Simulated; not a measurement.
Isomers of C3H9N, B3LYP-D3(BJ)/def2-TZVP minima from an xTB search, which can miss the lowest.
Isomer 1, SMILES CC(C)N (charge 0, multiplicity 1):
```csv
atom,x (Å),y (Å),z (Å)
C,1.2889,-0.4411,0.4085
C,0.0544,-0.1231,-0.4270
C,-0.5630,1.2183,-0.0219
N,-0.8766,-1.2547,-0.3457
H,1.7362,-1.3824,0.0892
H,2.0354,0.3503,0.3237
H,1.0213,-0.5334,1.4657
H,0.3621,-0.0541,-1.4758
H,-0.8735,1.1946,1.0268
H,0.1469,2.0403,-0.1443
H,-1.4435,1.4417,-0.6287
H,-1.1747,-1.3899,0.6158
H,-1.7138,-1.0664,-0.8862
```
Isomer 2, SMILES CCCN (charge 0, multiplicity 1, Z-matrix in Å and degrees):
```
C
H 1 1.0954
H 1 1.0954 2 106.32
C 1 1.5263 2 109.85 3 118.81
H 4 1.0912 1 111.57 2 -58.31
H 4 1.0927 5 107.70 1 122.16
H 4 1.0927 5 107.70 6 115.69
C 1 1.5300 2 108.88 3 -117.16
H 8 1.0943 1 109.29 2 -180.00
H 8 1.0944 9 106.03 1 -117.69
N 8 1.4615 9 107.80 10 -115.25
H 11 1.0141 8 110.49 9 -64.01
H 11 1.0141 12 106.74 8 120.19
```

Correlated levels freeze the cores. MP2 and its Hartree–Fock in cc-pVQZ are density fitted.

Run with Gaussian orbitals. Each number belongs to the level named beside it.

The energy of isomer 2 above isomer 1 is E(isomer 2) − E(isomer 1). Total energies (hartree):

```json
[
 {"level": "HF/cc-pVTZ", "isomer 2": "-173.3518021", "isomer 1": "-173.3543743"},
 {"level": "MP2/cc-pVTZ", "isomer 2": "-174.1045914", "isomer 1": "-174.1091969"},
 {"level": "HF/cc-pVQZ", "isomer 2": "-173.3639454", "isomer 1": "-173.3664684"},
 {"level": "MP2/cc-pVQZ", "isomer 2": "-174.1643656", "isomer 1": "-174.1690062"},
 {"level": "MP2/cc-pVDZ", "isomer 2": "-173.9115215", "isomer 1": "-173.9159913"},
 {"level": "CCSD(T)/cc-pVDZ", "isomer 2": "-173.9859000", "isomer 1": "-173.9900104"}
]
```

Problem. Work out the energy of isomer 2 above isomer 1 at the basis-set limit: extrapolate the MP2 correlation part as X⁻³, take Hartree–Fock from the larger set, and add the CCSD(T) − MP2 difference of cc-pVDZ.

Solution. 
1. Differences (1 hartree = 627.509 kcal/mol): HF/cc-pVTZ 1.614; MP2/cc-pVTZ 2.890; HF/cc-pVQZ 1.583; MP2/cc-pVQZ 2.912; MP2/cc-pVDZ 2.805; CCSD(T)/cc-pVDZ 2.579.
2. Correlation parts, MP2 less HF: 1.276 in cc-pVTZ (X = 3), 1.329 in cc-pVQZ (X = 4).
3. Limit (4³·(1.329) − 3³·(1.276))/(4³ − 3³) = 1.367; with HF/cc-pVQZ it gives 2.951.
4. CCSD(T) less MP2 in cc-pVDZ: -0.226.
Result: 2.73 kcal/mol, against 2.89 at MP2/cc-pVTZ. It is an estimate of this method's limit, not of the exact value.
